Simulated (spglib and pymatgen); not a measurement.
Space group I4/mmm (No. 139); a = 5.756 Å, b = 5.756 Å, c = 8.437 Å, α = 90.00°, β = 90.00°, γ = 90.00°

```tsv
atom	site	symmetry	x	y	z
Ba	4d	-4m2	0.0000	0.5000	0.2500
Co	2a	4/mmm	0.0000	0.0000	0.0000
W	2b	4/mmm	0.0000	0.0000	0.5000
O	8h	m.2m	0.2585	0.2585	0.0000
O	4e	4mm	0.0000	0.0000	0.2679
```

**Question.** List all atoms of the conventional cell.

**Answer.** 20 atoms, in fractional coordinates:

| atom | x | y | z |
|---|---|---|---|
| Ba | 0.0000 | 0.5000 | 0.2500 |
| Ba | 0.0000 | 0.5000 | 0.7500 |
| Ba | 0.5000 | 0.0000 | 0.2500 |
| Ba | 0.5000 | 0.0000 | 0.7500 |
| Co | 0.0000 | 0.0000 | 0.0000 |
| Co | 0.5000 | 0.5000 | 0.5000 |
| W | 0.0000 | 0.0000 | 0.5000 |
| W | 0.5000 | 0.5000 | 0.0000 |
| O | 0.2415 | 0.2415 | 0.5000 |
| O | 0.2415 | 0.7585 | 0.5000 |
| O | 0.2585 | 0.2585 | 0.0000 |
| O | 0.2585 | 0.7415 | 0.0000 |
| O | 0.7415 | 0.2585 | 0.0000 |
| O | 0.7415 | 0.7415 | 0.0000 |
| O | 0.7585 | 0.2415 | 0.5000 |
| O | 0.7585 | 0.7585 | 0.5000 |
| O | 0.0000 | 0.0000 | 0.2679 |
| O | 0.0000 | 0.0000 | 0.7321 |
| O | 0.5000 | 0.5000 | 0.2321 |
| O | 0.5000 | 0.5000 | 0.7679 |

Structure: Materials Project mp-1274542, relaxed with DFT. (spglib and pymatgen; tolerance 0.01 Å.)
